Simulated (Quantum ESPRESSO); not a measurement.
```yaml
crystal:
  lattice:
    - [0.00000, 6.52461, 6.52461]
    - [6.52461, 0.00000, 6.52461]
    - [6.52461, 6.52461, 0.00000]
  atoms:
    - { symbol: Cs, position: [0.75000, 0.75000, 0.75000] }
    - { symbol: Cs, position: [0.25000, 0.25000, 0.25000] }
    - { symbol: Rb, position: [0.50000, 0.50000, 0.50000] }
    - { symbol: Y, position: [0.00000, 0.00000, 0.00000] }
    - { symbol: I, position: [0.76796, 0.23204, 0.23204] }
    - { symbol: I, position: [0.23204, 0.76796, 0.76796] }
    - { symbol: I, position: [0.23204, 0.76796, 0.23204] }
    - { symbol: I, position: [0.76796, 0.23204, 0.76796] }
    - { symbol: I, position: [0.23204, 0.23204, 0.76796] }
    - { symbol: I, position: [0.76796, 0.76796, 0.23204] }
```
The geometry is a computed Materials Project entry, not a measured one. It is Cs2RbYI6 in Fm-3m; whether this form has been observed was not checked. Stability against distortions was not tested. The run has no spin polarisation.

A lattice sum over point charges, one formal value an element (Cs +1, Rb +1, Y +3, I -1), with no Sternheimer factor, costs far less than a self-consistent run. Taken along the main axis of each site's self-consistent tensor, it gives:

```
site                         V along that axis, point charges (a.u.)
---------------------------  ---------------------------------------
I (atoms 5, 6, 7, 8, 9, 10)                                    0.028
```

Problem. How do the values of the PAW reconstruction of the field gradient on a scalar-relativistic PBE ground state (a modified build of Quantum ESPRESSO, JTH datasets) compare?

Solution. 
```csv
site,"Vzz, PAW (a.u.)",PAW over point charges
I,1.450,53
```
  Cores are frozen. I had no test against all-electron runs. Spin–orbit coupling is left out, a limit on I.
